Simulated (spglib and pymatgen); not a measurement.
Film: MnAu, Pm-3m (No. 221), a = b = c = 3.2078 Å, α = β = γ = 90.00°.

Substrate: Si, Fd-3m, origin choice 1 (No. 227), a = b = c = 5.4437 Å, α = β = γ = 90.00°; face (110).

Find a small coincidence cell for low-index faces of MnAu on Si (110), and its misfit.

This is not unique; one that fits is lattice matching after Zur and McGill, cells up to 250 Å², about 3 % in length and 1 % in angle, strain as put on the film; geometry alone, chemistry at the interface ignored.

```csv
film face,film meshes,substrate meshes,area (Å²),side 1 (Å),side 2 (Å),angle (°),strain 1 (%),strain 2 (%)
(001),15,7,146.7,9.43,15.87,78.6,-2.0,-3.0
(110),3,2,41.9,5.44,7.70,90.0,-2.0,-2.0
(111),7,6,125.7,7.70,16.78,76.7,-2.0,+2.6
(211),5,6,125.7,5.44,23.10,90.0,-2.0,+1.8
```

Si: The structure is the DFT-relaxed one (GGA, GGA+U or r2SCAN) of Materials Project entry mp-149.

Structure: Materials Project mp-12674, relaxed with DFT. Analysis: spglib and pymatgen, 0.01 Å.
